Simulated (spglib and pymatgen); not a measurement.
Simulated powder pattern, Fe Kα, λ = 1.93735 Å (kinematic, ideal powder, no thermal factors, no anomalous dispersion; the 14 strongest lines at most, above 1 %, up to 2θ = 90°):

| 2θ (°) | I/Imax (%) |
|---|---|
| 17.40 | 2.5 |
| 20.12 | 2.2 |
| 28.60 | 21 |
| 40.89 | 2.6 |
| 45.98 | 14 |
| 50.66 | 9.0 |
| 53.97 | 100 |
| 59.21 | 27 |
| 62.22 | 41 |
| 63.20 | 17 |
| 70.80 | 14 |
| 78.06 | 5.9 |
| 81.62 | 2.1 |
| 88.64 | 3.9 |

Problem. Pick the candidate that matches the pattern.
A) Zr2Ni12P7, P-6 (No. 174), a = b = 8.9342 Å, c = 3.5673 Å, α = β = 90.00°, γ = 120.00°
B) Ce6Mg23P, Fm-3m (No. 225), a = b = c = 14.4729 Å, α = β = γ = 90.00°
C) Mg3(Ni10P3)2, Fm-3m (No. 225), a = b = c = 11.0919 Å, α = β = γ = 90.00°
D) Pr3MgNi14, R3m, hexagonal axes (No. 160), a = b = 4.9855 Å, c = 36.1880 Å, α = β = 90.00°, γ = 120.00°

Solution. C, Mg3(Ni10P3)2, Fm-3m (No. 225), a = b = c = 11.0919 Å, α = β = γ = 90.00°

Other candidates: Zr2Ni12P7, DFT-relaxed, Materials Project mp-18648; Pr3MgNi14, DFT-relaxed, Materials Project mp-1219896; Ce6Mg23P, DFT-relaxed, Materials Project mp-1192963.

The structure is the DFT-relaxed one (GGA, GGA+U or r2SCAN) of Materials Project entry mp-14842. Analysis: spglib and pymatgen, 0.01 Å.
